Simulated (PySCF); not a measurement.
Gas-phase reaction: 2 C₃H₆ (cyclic) → 2 CH₃ + C₄H₆ (butadiene)

Computed with PySCF (xtb for GFN2) and rigid-rotor harmonic-oscillator thermochemistry at 1 bar. Table values come from the NASA 1993 polynomials. † marks an energy on the PBE0/def2-TZVP geometry and frequencies; other levels use their own. CCSD(T) freezes the core. 6-31G* has spherical d functions here. Open shells (unrestricted): CH₃ (multiplicity 2); the rest are closed-shell singlets. GFN2 has no spin-polarisation term. B3LYP is the form with VWN-RPA correlation. CCSD(T) isn't extrapolated to the basis-set limit.

| level | ΔH°(298 K), kJ |
|---|---|
| table | 297.2 |
| B3LYP/6-31G* | (withheld) |
| B3LYP/def2-TZVP† | 258.0 |
| CCSD(T)/def2-SVP† | (withheld) |
| CCSD(T)/def2-TZVPP† | 288.5 |
| GFN2-xTB | (withheld) |
| PBE/def2-SVP | 336.1 |
| PBE0/def2-QZVP† | (withheld) |
| PBE0/def2-TZVP | 318.1 |

Task: Complete the blanks.

Result: 
- B3LYP/6-31G*, ΔH°(298 K), kJ: 286.9
- CCSD(T)/def2-SVP†, ΔH°(298 K), kJ: 296.0
- GFN2-xTB, ΔH°(298 K), kJ: 534.2
- PBE0/def2-QZVP†, ΔH°(298 K), kJ: 316.9
